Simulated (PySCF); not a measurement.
Gas-phase reaction: H3SiOH + O = SiO2 + 2 H2. Level: PBE0/def2-QZVP†; standard pressure 1 bar.

Computed with PySCF and rigid-rotor harmonic-oscillator thermochemistry at 1 bar. † marks an energy on the PBE0/def2-TZVP geometry and frequencies. Open shells (unrestricted): O (multiplicity 3, electronic degeneracy 9); the rest are closed-shell singlets. Spin-orbit splitting is ignored; it lowers the true energy and changes the entropy of O. H3SiOH: computed as isolated molecules; such fragments, hydroxides, amides, oligomers or adducts are transient or little studied in the gas. The harmonic model lacks anharmonicity and excited electronic states, which grow with temperature; levels with a mode under 35 cm⁻¹ are left out. Internal rotation in H3SiOH is treated as a harmonic vibration of one conformer, which makes the entropy rough.

```
T (K)  1000/T (1/K)  log10 K
-----  ------------  -------
800          1.2500    17.31
1000         1.0000    14.71
1200         0.8333        ?
1400         0.7143    11.71
1600         0.6250    10.75
1800         0.5556     9.99
```

Task: Fit log10 K = a + b·(1000/T) to the five rows, get the mean ΔH° and ΔS°, and predict log10 K at 1200 K.

Result: Means: 1000/T = 0.8290, log10 K = 12.894. Sums of products about the means: Sxy = 3.53681, Sxx = 0.336002, so b = Sxy/Sxx = 10.53 and a = 12.894 − (10.53)×0.8290 = 4.16.
ΔH° = −R ln 10 × 1000 K × b = −19.145 × (10.53) = -202 kJ; ΔS° = R ln 10 × a = 80 J/K. The run's own values go from -198 kJ and 83 J/K at 800 K to -210 kJ and 75 J/K at 1800 K.
Prediction at 1200 K: 4.16 + (10.53)×0.8333 = 12.93. The computed value is 12.97, 0.04 from the line.
For scale, ΔH°(298 K) is -203 kJ at this level, -228 kJ at ωB97M-V/def2-TZVP†, and runs from -762 to 87 kJ over the 20 levels computed.
